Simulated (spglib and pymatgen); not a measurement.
Simulated powder pattern, Cu Kα, λ = 1.54184 Å (kinematic, ideal powder, no thermal factors, no anomalous dispersion; the 14 strongest lines at most, above 1 %, up to 2θ = 90°):

```tsv
2θ (°)	I/Imax (%)
22.76	37
32.41	49
39.97	100
46.49	55
52.36	19
57.81	20
67.85	34
72.59	10
77.21	9.0
81.75	36
86.24	12
```

**Question.** Pick the candidate that matches the pattern.
A) Ca3Mn3N5, P-1 (No. 2), a = 5.6910 Å, b = 6.7827 Å, c = 8.3532 Å, α = 107.39°, β = 106.14°, γ = 93.84°
B) Mn3CuN, Pm-3m (No. 221), a = b = c = 3.8289 Å, α = β = γ = 90.00°
C) Ca2MnN3, Cmce (No. 64), a = 5.4570 Å, b = 10.4961 Å, c = 11.6254 Å, α = β = γ = 90.00°
D) Mn3IrN, Pm-3m (No. 221), a = b = c = 3.9070 Å, α = β = γ = 90.00°

**Answer.** D, Mn3IrN, Pm-3m (No. 221), a = b = c = 3.9070 Å, α = β = γ = 90.00°

Other candidates: Ca3Mn3N5, DFT-relaxed, Materials Project mp-1245445; Mn3CuN, DFT-relaxed, Materials Project mp-510380; Ca2MnN3, DFT-relaxed, Materials Project mp-1029959.

Structure: Materials Project mp-22502, relaxed with DFT. Analysis: spglib and pymatgen, 0.01 Å.
